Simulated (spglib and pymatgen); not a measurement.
# MnBe2 structure problem

Space group P6₃/mmc (No. 194); a = 4.181 Å, b = 4.181 Å, c = 6.797 Å, α = 90.00°, β = 90.00°, γ = 120.00°

| atom | site | symmetry | x | y | z |
|---|---|---|---|---|---|
| Be | 2a | -3m. | 0.0000 | 0.0000 | 0.0000 |
| Be | 6h | mm2 | 0.3405 | 0.1703 | 0.2500 |
| Mn | 4f | 3m. | 0.3333 | 0.6667 | 0.0626 |

### Question
Compute the powder pattern for Cu Kα radiation (λ = 1.54184 Å).

### Answer
Simulated powder pattern, Cu Kα, λ = 1.54184 Å (kinematic, ideal powder, no thermal factors, no anomalous dispersion; the 30 strongest lines at most, above 1 %, up to 2θ = 90°):

```csv
2θ (°),I/Imax (%),hkl
24.59,76,(1 0 -1 0)
26.22,43,(0002)
27.92,50,(1 0 -1 1)
36.25,32,(1 0 -1 2)
43.28,92,(1 1 -2 0)
47.33,100,(1 0 -1 3)
50.41,16,(2 0 -2 0)
51.31,70,(1 1 -2 2)
52.29,22,(2 0 -2 1)
57.69,3.4,(2 0 -2 2)
66.06,20,(2 0 -2 3)
68.57,6.7,(2 1 -3 0)
70.14,6.2,(2 1 -3 1)
74.57,17,(1 0 -1 5)
74.78,6.8,(2 1 -3 2)
79.39,13,(3 0 -3 0)
82.31,33,(2 1 -3 3)
85.35,14,(3 0 -3 2)
85.77,2.4,(0006)
```

Structure: Materials Project mp-11270, relaxed with DFT. (spglib and pymatgen; tolerance 0.01 Å.)
